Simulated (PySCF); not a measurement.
Gas-phase reaction: GaNH2 + GaH3.NH3 = 2 GaH + 2 NH3

Energies from PySCF, thermal terms from the rigid-rotor harmonic-oscillator model, ideal gas at 1 bar. † marks an energy on the PBE0/def2-TZVP geometry and frequencies; other levels use their own. All species are closed-shell singlets. Ga: all electrons, no relativistic terms. Adducts (GaH3.NH3) have no counterpoise correction, and HF, PBE, BLYP, B3LYP and PBE0 lack dispersion. GaNH2, GaH3.NH3, GaH: computed as isolated molecules; such fragments, hydroxides, amides, oligomers or adducts are transient or little studied in the gas.

PBE0/def2-QZVP† gives ΔH°(298 K) = 237 kJ.

**Question.** What do r2SCAN/def2-TZVP†, PBE0/def2-TZVP, M06-2X/def2-TZVP† give?

**Answer.** r2SCAN/def2-TZVP†: 271 kJ; PBE0/def2-TZVP: 242 kJ; M06-2X/def2-TZVP†: 247 kJ. For scale, ΔH°(298 K) is 237 kJ at this level, 239 kJ at ωB97M-V/def2-TZVP†, and runs from 191 to 312 kJ over the 20 levels computed.
